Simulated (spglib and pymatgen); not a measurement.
Space group P2₁/c (No. 14); a = 9.7227 Å, b = 4.1364 Å, c = 13.7638 Å, α = 90.00°, β = 123.81°, γ = 90.00°

```
atom  site  symmetry       x       y       z
----  ----  --------  ------  ------  ------
Sr      4e         1  0.1039  0.5084  0.3928
Bi      4e         1  0.3629  0.0020  0.3094
Se      2b        -1  0.5000  0.5000  0.5000
Se      4e         1  0.2169  0.4996  0.1296
O       4e         1  0.1464  0.0037  0.3127
```

Do the factor-group analysis of the Γ-point phonons.

Point group 2/m, 18 atoms in the primitive cell, 54 modes. Γ = 12Ag + 12Bg + 15Au + 15Bu. Acoustic: Au + 2Bu. IR active: 14Au + 13Bu. Raman active: 12Ag + 12Bg. Silent: none. (Labels as in phonopy's character tables, standard setting.)

Coordinates from mp-1105110 of the Materials Project (computed, not measured). Worked out with spglib and pymatgen to 0.01 Å.
